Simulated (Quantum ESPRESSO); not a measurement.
Cs2NaGaCl6, space group Fm-3m (No. 225):

```
Cs2GaNaCl6
1.0
    0.00000     5.26513     5.26513
    5.26513     0.00000     5.26513
    5.26513     5.26513     0.00000
Cs Na Ga Cl
2 1 1 6
Direct
  0.75000   0.75000   0.75000
  0.25000   0.25000   0.25000
  0.50000   0.50000   0.50000
  0.00000   0.00000   0.00000
  0.77081   0.22919   0.22919
  0.22919   0.77081   0.77081
  0.22919   0.77081   0.22919
  0.77081   0.22919   0.77081
  0.22919   0.22919   0.77081
  0.77081   0.77081   0.22919
```
Geometry: a computed entry of the Materials Project; it was not checked against measured cells. It is Cs2NaGaCl6 in Fm-3m; whether this form has been observed was not checked. Stability against distortions was not tested.

| site | Wyckoff letter | site symmetry |
|---|---|---|
| Cs | c | -43m |
| Na | b | m-3m |
| Ga | a | m-3m |
| Cl | e | 4mm |

Cores are frozen. Against all-electron runs on small test molecules, this scheme's |Vzz| missed by −3 to −9 % on Cl.

Question: Where does symmetry force the field gradient to vanish or to be axial, and what does PBE PAW (JTH datasets; density from pw.x of a modified build of Quantum ESPRESSO, gradients reconstructed from it by a script) give?

Answer: 
```tsv
site	by symmetry	Vzz (a.u.)	η_Q
Cs	vanishes (cubic site)	0	–
Na	vanishes (cubic site)	0	–
Ga	vanishes (cubic site)	0	–
Cl	axial, η = 0 (an axis of order 3 or more)	1.488	0.00
```
